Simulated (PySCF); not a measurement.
A structure optimised at PBE-D3(BJ)/def2-SVP, used in a PySCF frequency run:

```
Re
O 1 1.7154
O 1 1.7154 2 108.50
O 1 1.7154 2 108.50 3 -117.69
Cl 1 2.2630 2 110.43 3 121.15
```

Task: Write its SMILES, formula and point group.

Result: [O]=[Re](=[O])(=[O])[Cl], ClO3Re, C3v

Task: What are its rotational constants (standard atomic weights)?

Result: 4.0744, 2.0139, 2.0139 GHz
